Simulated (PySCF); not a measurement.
Gas-phase reaction: 2 Si + 2 F + 3 Cl2 = 2 SiCl3F

Energies from PySCF (xtb for GFN2), thermal terms from the rigid-rotor harmonic-oscillator model, ideal gas at 1 bar. † marks an energy on the PBE0/def2-TZVP geometry and frequencies; other levels use their own. MP2 freezes the core. 6-31G* has spherical d functions here. Open shells (unrestricted): Si (multiplicity 3), F (multiplicity 2); the rest are closed-shell singlets. GFN2 has no spin-polarisation term. Spin-orbit splitting is ignored; it lowers the true energy and changes the entropy of Si, F. B3LYP is the form with VWN-RPA correlation. MP2 isn't extrapolated to the basis-set limit.

```tsv
level	ΔH°(298 K), kJ
B3LYP/6-31G*	-2720
GFN2-xTB	___
MP2/def2-TZVPP†	___
PBE0/def2-QZVP†	-2793
PBE0/def2-SVP†	___
LDA/def2-TZVP†	-3095
```

### Question
Complete the blanks.

### Answer

- GFN2-xTB, ΔH°(298 K), kJ: -2507
- MP2/def2-TZVPP†, ΔH°(298 K), kJ: -2946
- PBE0/def2-SVP†, ΔH°(298 K), kJ: -2792
